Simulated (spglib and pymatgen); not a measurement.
Simulated powder pattern, Cu Kα1, λ = 1.54056 Å (kinematic, ideal powder, no thermal factors, no anomalous dispersion; the 14 strongest lines at most, above 1 %, up to 2θ = 90°):

| 2θ (°) | I/Imax (%) |
|---|---|
| 26.88 | 28 |
| 38.38 | 100 |
| 47.48 | 5.5 |
| 55.40 | 18 |
| 62.63 | 8.7 |
| 69.41 | 32 |
| 82.21 | 10 |
| 88.42 | 3.9 |

To which candidate does the pattern belong?
A) La2MgNi9, R3m, hexagonal axes (No. 160), a = b = 4.9930 Å, c = 24.0412 Å, α = β = 90.00°, γ = 120.00°
B) MgNiH3, Pm-3m (No. 221), a = b = c = 3.3139 Å, α = β = γ = 90.00°
C) NiH2O2, C2 (No. 5), a = 5.4602 Å, b = 3.1534 Å, c = 4.6630 Å, α = γ = 90.00°, β = 90.58°
D) PrMg3Ni8, R3m, hexagonal axes (No. 160), a = b = 4.9223 Å, c = 24.0924 Å, α = β = 90.00°, γ = 120.00°

B, MgNiH3, Pm-3m (No. 221), a = b = c = 3.3139 Å, α = β = γ = 90.00°

Other candidates: NiH2O2, DFT-relaxed, Materials Project mp-1275121; La2MgNi9, DFT-relaxed, Materials Project mp-1223423; PrMg3Ni8, DFT-relaxed, Materials Project mp-1219993.

Coordinates from mp-1017629 of the Materials Project (computed, not measured). By spglib and pymatgen, symprec 0.01 Å.
